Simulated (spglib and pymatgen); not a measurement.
```cif
data_Cs8Ga4Li12O16
_chemical_formula_sum 'Cs8 Li12 Ga4 O16'
_space_group_name_H-M_alt 'Ibam'
_space_group_IT_number 72
_space_group_name_Hall '-I 2 2c'
_cell_length_a 5.09121
_cell_length_b 10.12835
_cell_length_c 12.01804
_cell_angle_alpha 90.000
_cell_angle_beta 90.000
_cell_angle_gamma 90.000
loop_
_atom_site_label
_atom_site_type_symbol
_atom_site_symmetry_multiplicity
_atom_site_Wyckoff_symbol
_atom_site_fract_x
_atom_site_fract_y
_atom_site_fract_z
_atom_site_occupancy
Cs1 Cs 8 j 0.23858 0.37246 0.00000 1
Li1 Li 8 g 0.00000 0.25973 0.25000 1
Li2 Li 4 b 0.00000 0.50000 0.25000 1
Ga1 Ga 4 a 0.00000 0.00000 0.25000 1
O1 O 16 k 0.23216 0.11749 0.17581 1
```

### Question
Decompose the zone-centre vibrations into irreducible representations and say which are IR or Raman active.

### Answer
Point group mmm, 20 atoms in the primitive cell, 60 modes. Γ = 6Ag + 9B1g + 7B2g + 8B3g + 5Au + 8B1u + 8B2u + 9B3u. Acoustic: B1u + B2u + B3u. IR active: 7B1u + 7B2u + 8B3u. Raman active: 6Ag + 9B1g + 7B2g + 8B3g. Silent: 5Au. (Labels as in phonopy's character tables, standard setting.)

### Question
Can this crystal be polar, piezoelectric or chiral, and how many independent tensor components has it?

### Answer
```
Item                                                                                   Result
------------------------  -------------------------------------------------------------------
Point group                                                                               mmm
Centre of inversion                                                                       yes
Chiral (Sohncke) group                                                                     no
Spontaneous polarisation                                                            forbidden
Dielectric tensor                                       3 independent; non-zero ε11, ε22, ε33
Piezoelectric tensor                                                                 all zero
Elastic tensor            9 independent; non-zero C11, C12, C13, C22, C23, C33, C44, C55, C66
```

(Cartesian frame: a along x, b in the xy plane; Voigt indices.)

Structure: Materials Project mp-555140, relaxed with DFT. (spglib and pymatgen; tolerance 0.01 Å.)
